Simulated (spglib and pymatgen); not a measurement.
CuClF10 structure problem

```
CuClF10
1.0
    4.37678     0.00000     0.00000
    0.00000     8.82623     0.00000
   -1.00793     0.00000     8.04942
Cu Cl F
2 2 20
Direct
  0.00000   0.50000   0.50000
  0.00000   0.00000   0.00000
  0.50000   0.00000   0.50000
  0.50000   0.50000   0.00000
  0.67031   0.10619   0.37711
  0.32969   0.89381   0.62289
  0.32969   0.60619   0.12289
  0.67031   0.39381   0.87711
  0.71435   0.85841   0.46113
  0.28565   0.14159   0.53887
  0.28565   0.35841   0.03887
  0.71435   0.64159   0.96113
  0.75189   0.04885   0.65457
  0.24811   0.95115   0.34543
  0.24811   0.54885   0.84543
  0.75189   0.45115   0.15457
  0.96895   0.33383   0.61463
  0.03105   0.66617   0.38537
  0.03105   0.83383   0.88537
  0.96895   0.16617   0.11463
  0.76226   0.90742   0.12560
  0.23774   0.09258   0.87440
  0.23774   0.40742   0.37440
  0.76226   0.59258   0.62560
```

**Question.** Compute the reciprocal basis b1, b2, b3 (a_i·b_j = 2π δ_ij).

**Answer.** rows in 1/Å:
```
1.4356  0.0000  0.1798
0.0000  0.7119  0.0000
0.0000  0.0000  0.7806
```

Zone volume 0.7977 Å⁻³.

**Question.** How many irreducible k-points remain of a Γ-centred 6×4×4 mesh, with time reversal?

**Answer.** 42 of 96.

The structure is the DFT-relaxed one (GGA, GGA+U or r2SCAN) of Materials Project entry mp-29279. Worked out with spglib and pymatgen to 0.01 Å.
